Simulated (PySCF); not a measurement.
Gas-phase reaction: 3 GaH(CH3)2 + C3H6 (cyclic) = 3 Ga(CH3)3

Computed with PySCF and rigid-rotor harmonic-oscillator thermochemistry at 1 bar. † marks an energy on the PBE0/def2-TZVP geometry and frequencies. CCSD(T) freezes the core. All species are closed-shell singlets. B3LYP is the form with VWN-RPA correlation. Ga: all electrons, no relativistic terms. Methyl groups turn as free rotors in GaH(CH3)2, Ga(CH3)3. GaH(CH3)2: computed as isolated molecules; such fragments, hydroxides, amides, oligomers or adducts are transient or little studied in the gas. CCSD(T) isn't extrapolated to the basis-set limit. The harmonic model lacks anharmonicity and excited electronic states, which grow with temperature; levels with a mode under 35 cm⁻¹ are left out.

ΔH° and ΔS° at 298 K: B3LYP/def2-TZVP† -191 kJ, -127 J/K; BLYP/def2-TZVP† -188 kJ, -127 J/K; CCSD(T)/def2-SVP† -181 kJ, -127 J/K.

### Question
With the heat capacities included, give log10 K (1 bar) at 600, 800, 1000, 1800, 2500 K from B3LYP/def2-TZVP†, BLYP/def2-TZVP†, CCSD(T)/def2-SVP†.

### Answer
```csv
T (K),B3LYP/def2-TZVP†,BLYP/def2-TZVP†,CCSD(T)/def2-SVP†
600,10.1,9.9,9.3
800,6.0,5.8,5.4
1000,3.6,3.4,3.1
1800,-0.8,-0.9,-1.1
2500,-2.4,-2.4,-2.6
```
